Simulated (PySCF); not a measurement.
Gas-phase reaction: c-Si₃H₆ + 3 H₂ + 3 Si(CH₃)₄ ⇌ 6 ethylsilane

Energies from PySCF, thermal terms from the rigid-rotor harmonic-oscillator model, ideal gas at 1 bar. † marks an energy on the PBE0/def2-TZVP geometry and frequencies. MP2 freezes the core. All species are closed-shell singlets. c-Si₃H₆: computed as isolated molecules; such fragments, hydroxides, amides, oligomers or adducts are transient or little studied in the gas. MP2 isn't extrapolated to the basis-set limit; its ΔH°(298 K) is 66.3 kJ in def2-SVP and 165.8 kJ in def2-TZVPP. The harmonic model lacks anharmonicity and excited electronic states, which grow with temperature; levels with a mode under 35 cm⁻¹ are left out. Internal rotation in Si(CH₃)₄, ethylsilane is treated as a harmonic vibration of one conformer, which makes the entropy rough.

ΔH° and ΔS° at 298 K: BLYP/def2-TZVP† 126 kJ, 20 J/K; MP2/def2-SVP† 66 kJ, 20 J/K; MP2/def2-TZVPP† 166 kJ, 20 J/K; PBE/def2-TZVP† 179 kJ, 20 J/K.

**Question.** With the heat capacities included, give log10 K (1 bar) at 1000, 1600, 1800, 2000, 2500 K from BLYP/def2-TZVP†, MP2/def2-SVP†, MP2/def2-TZVPP†, PBE/def2-TZVP†.

**Answer.** 
| T (K) | BLYP/def2-TZVP† | MP2/def2-SVP† | MP2/def2-TZVPP† | PBE/def2-TZVP† |
|---|---|---|---|---|
| 1000 | -7.8 | -4.7 | -9.9 | -10.6 |
| 1600 | -6.2 | -4.2 | -7.5 | -7.9 |
| 1800 | -5.9 | -4.1 | -7.0 | -7.4 |
| 2000 | -5.6 | -4.0 | -6.6 | -7.0 |
| 2500 | -5.1 | -3.9 | -6.0 | -6.2 |
